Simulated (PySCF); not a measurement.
Gas-phase reaction: 2 MgH + H2 ⇌ 2 MgH2

Method: PySCF energies plus ideal-gas RRHO corrections (1 bar). † marks an energy on the PBE0/def2-TZVP geometry and frequencies; other levels use their own. MP2 and CCSD(T) freeze the core. 6-31G* has spherical d functions here. Open shells (unrestricted): MgH (multiplicity 2); the rest are closed-shell singlets. B3LYP is the form with VWN-RPA correlation. For Mg the outer core is correlated in a valence basis, which is rough. MgH2: computed as isolated molecules; such fragments, hydroxides, amides, oligomers or adducts are transient or little studied in the gas. MP2 isn't extrapolated to the basis-set limit. CCSD(T) isn't extrapolated to the basis-set limit.

```csv
level,"ΔH°(298 K), kJ"
B3LYP/def2-TZVP†,[?]
BLYP/def2-TZVP†,[?]
CCSD(T)/def2-SVP†,-146
HF/6-31G*,-87
M06-2X/def2-TZVP†,[?]
MP2/def2-SVP†,-137
PBE0/def2-TZVP,-134
r2SCAN/def2-TZVP†,-132
ωB97M-V/def2-TZVP†,[?]
```

Question: Some entries are withheld; supply them.

Answer: 
- B3LYP/def2-TZVP†, ΔH°(298 K), kJ: -144
- BLYP/def2-TZVP†, ΔH°(298 K), kJ: -138
- M06-2X/def2-TZVP†, ΔH°(298 K), kJ: -118
- ωB97M-V/def2-TZVP†, ΔH°(298 K), kJ: -174
